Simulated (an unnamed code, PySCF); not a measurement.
Isomers of C4H8: 1 is C=C(C)C, 2 is CC1CC1; one conformer of each (the lowest of an xTB search), B3LYP-D3(BJ)/def2-TZVP minima.
Isomer 1 (charge 0, multiplicity 1, Z-matrix in Å and degrees):
```
C
C 1 1.3301
H 2 1.0831 1 121.54
H 2 1.0831 3 116.93 1 180.00
C 1 1.5018 2 122.21 3 -0.02
H 5 1.0896 1 111.82 2 0.12
H 5 1.0944 6 108.38 1 -122.38
H 5 1.0944 6 108.38 7 -115.26
C 1 1.5018 2 122.21 3 179.98
H 9 1.0896 1 111.82 2 0.14
H 9 1.0944 10 108.39 1 -122.38
H 9 1.0944 10 108.38 11 -115.26
```
Isomer 2 (charge 0, multiplicity 1):
```xyz
12

C     -1.368     0.546     0.092
C     -0.055    -0.043     0.540
C      1.222     0.340    -0.154
C      0.656    -1.048    -0.323
H     -1.380     0.685    -0.992
H     -1.544     1.521     0.553
H     -2.206    -0.105     0.353
H      0.026    -0.205     1.609
H      2.120     0.457     0.437
H      1.150     1.019    -0.995
H      0.207    -1.296    -1.275
H      1.171    -1.871     0.155
```

No zero-point or thermal terms.

Frozen-core correlation. Rows in 6-311+G**, 6-31G* carry no dispersion term and start afresh at each structure (6-31G* with six Cartesian d functions).

Programs: the unnamed code with Gaussian orbitals; PySCF for 6-311+G** rows, 6-31G* rows, the dispersion terms. Each number belongs to the level named beside it.

```json
[
 {"level": "SVWN5/def2-TZVPP", "electronic energy of isomer 2 less that of isomer 1 (eV)": "0.194"},
 {"level": "revPBE-D3(BJ)/def2-TZVPP", "electronic energy of isomer 2 less that of isomer 1 (eV)": "0.359"},
 {"level": "r2SCAN-D4/def2-TZVPP", "electronic energy of isomer 2 less that of isomer 1 (eV)": "0.336"},
 {"level": "B3LYP/6-31G*", "electronic energy of isomer 2 less that of isomer 1 (eV)": "0.415"},
 {"level": "B3LYP/6-311+G**", "electronic energy of isomer 2 less that of isomer 1 (eV)": "0.465"},
 {"level": "PBE0-D3(BJ)/def2-TZVPP", "electronic energy of isomer 2 less that of isomer 1 (eV)": "0.255"},
 {"level": "BHLYP-D4/def2-TZVPP", "electronic energy of isomer 2 less that of isomer 1 (eV)": "0.428"},
 {"level": "MP2/cc-pVTZ", "electronic energy of isomer 2 less that of isomer 1 (eV)": "?"},
 {"level": "CCSD/cc-pVDZ", "electronic energy of isomer 2 less that of isomer 1 (eV)": "?"}
]
```

What belongs in the gaps?


- MP2/cc-pVTZ, electronic energy of isomer 2 less that of isomer 1 (eV): 0.298
- CCSD/cc-pVDZ, electronic energy of isomer 2 less that of isomer 1 (eV): 0.392
